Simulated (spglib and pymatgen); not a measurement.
Space group Pnma (No. 62); a = 7.3802 Å, b = 6.4838 Å, c = 7.4213 Å, α = β = γ = 90.00°

```csv
atom,site,symmetry,x,y,z
Fe,4c,.m.,0.1435,0.2500,0.7223
Fe,4a,-1,0.0000,0.0000,0.0000
P,4c,.m.,0.3750,0.2500,0.1366
O,8d,1,0.3711,0.0603,0.2604
O,4c,.m.,0.0394,0.2500,0.4828
O,4c,.m.,0.1045,0.7500,0.1357
O,4c,.m.,0.1984,0.2500,0.0231
```

### Question
Do the factor-group analysis of the Γ-point phonons.

### Answer
Point group mmm, 32 atoms in the primitive cell, 96 modes. Γ = 13Ag + 8B1g + 13B2g + 8B3g + 11Au + 16B1u + 11B2u + 16B3u. Acoustic: B1u + B2u + B3u. IR active: 15B1u + 10B2u + 15B3u. Raman active: 13Ag + 8B1g + 13B2g + 8B3g. Silent: 11Au. (Labels as in phonopy's character tables, standard setting.)

Structure: Materials Project mp-18307, relaxed with DFT. By spglib and pymatgen, symprec 0.01 Å.
